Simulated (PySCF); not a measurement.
Gas-phase reaction: BHF2 + HF = BF3 + H2

Energies from PySCF, thermal terms from the rigid-rotor harmonic-oscillator model, ideal gas at 1 bar. Table values come from the NASA 1993 polynomials. † marks an energy on the PBE0/def2-TZVP geometry and frequencies. MP2 freezes the core. All species are closed-shell singlets. MP2 isn't extrapolated to the basis-set limit. The table's entry may be an old estimate for BHF2 (not checked at source).

MP2/def2-SVP† gives ΔH°(298 K) = -149.4 kJ.

Task: What does MP2/def2-TZVPP† give, and where does the table lie?

Result: MP2/def2-TZVPP†: -128.5 kJ. Table: -129.2 kJ.
